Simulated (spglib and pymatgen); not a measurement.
This cell was written in a non-standard basis with a shifted origin.

```yaml
crystal:
  lattice:
    - [-3.70949, -1.71745, -7.61761]
    - [-6.78271, 6.92850, -3.16476]
    - [2.64964, -4.40351, -10.10868]
  atoms:
    - { symbol: Ce, position: [0.29701, 0.56257, 0.56207] }
    - { symbol: Ce, position: [0.05681, 0.56257, 0.06207] }
    - { symbol: O, position: [0.42271, 0.30737, 0.34437] }
    - { symbol: O, position: [0.07381, 0.34517, 0.38557] }
    - { symbol: O, position: [0.29951, 0.81417, 0.06367] }
    - { symbol: O, position: [0.69671, 0.30737, 0.76937] }
    - { symbol: O, position: [0.85611, 0.81777, 0.35477] }
    - { symbol: O, position: [0.93221, 0.34517, 0.80377] }
    - { symbol: O, position: [0.85721, 0.95377, 0.91397] }
    - { symbol: O, position: [0.57521, 0.17137, 0.63157] }
    - { symbol: O, position: [0.35721, 0.60177, 0.76907] }
    - { symbol: O, position: [0.55431, 0.31097, 0.06047] }
    - { symbol: O, position: [0.73211, 0.81777, 0.77977] }
    - { symbol: O, position: [0.81041, 0.52337, 0.35507] }
    - { symbol: O, position: [0.50341, 0.77997, 0.73857] }
    - { symbol: O, position: [0.87901, 0.60177, 0.93347] }
    - { symbol: O, position: [0.95221, 0.17137, 0.21017] }
    - { symbol: O, position: [0.66101, 0.52337, 0.19067] }
    - { symbol: O, position: [0.19821, 0.77997, 0.32037] }
    - { symbol: O, position: [0.32301, 0.95377, 0.49257] }
    - { symbol: P, position: [0.36251, 0.91277, 0.95897] }
    - { symbol: P, position: [0.67481, 0.56257, 0.06207] }
    - { symbol: P, position: [0.67901, 0.56257, 0.56207] }
    - { symbol: P, position: [0.89791, 0.21237, 0.75857] }
    - { symbol: P, position: [0.50651, 0.21237, 0.16517] }
    - { symbol: P, position: [0.94071, 0.91277, 0.36557] }
```

Task: Find the space group, the conventional cell and the occupied Wyckoff positions.

Result: Orthorhombic, point group 222, Pearson symbol oS52; the primitive cell holds 26 atoms. Sites, in one of the equivalent choices of origin:

Space group C222₁ (No. 20); a = 8.6451 Å, b = 11.2217 Å, c = 7.3389 Å, α = β = γ = 90.00°

```csv
atom,site,symmetry,x,y,z
Ce,4a,2..,0.1299,0.0000,0.0000
P,8c,1,0.0076,0.3249,0.4533
P,4a,2..,0.7479,0.0000,0.0000
O,8c,1,0.1383,0.6087,0.0409
O,8c,1,0.1569,0.0196,0.6678
O,8c,1,0.0222,0.1956,0.0393
O,8c,1,0.3495,0.1276,0.0375
O,4b,.2.,0.0000,0.3742,0.2500
```

The structure is the DFT-relaxed one (GGA, GGA+U or r2SCAN) of Materials Project entry mp-5843. Analysis: spglib and pymatgen, 0.01 Å.
